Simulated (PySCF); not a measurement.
A family of related molecules: binary hydrides. Isolated molecules, 0 K electronic values unless said otherwise. Strings in code marks are SMILES.

Level of theory: TPSSh-D3(BJ)/def2-TZVP // PBE0-D3(BJ)/def2-TZVP (PySCF 2.14.0). All candidates: neutral, multiplicity 1. Delta-SCF ions had no search for a lower state. 

| Quantity | Result |
|---|---|
| vertical ionisation energy (Delta-SCF) | 7.38 eV |
| LUMO | -1.49 eV |
| HOMO | -4.62 eV |

**Question.** Say which member has these values.
A) `[SbH3]`
B) `[NaH]`
C) `[BeH2]`
D) `[ZnH2]`

**Answer.** B, `[NaH]`. The others give `[SbH3]`: 9.91 eV, -0.50 eV, -7.03 eV; `[ZnH2]`: 10.57 eV, -0.94 eV, -7.50 eV; `[BeH2]`: 11.75 eV, -1.02 eV, -8.24 eV
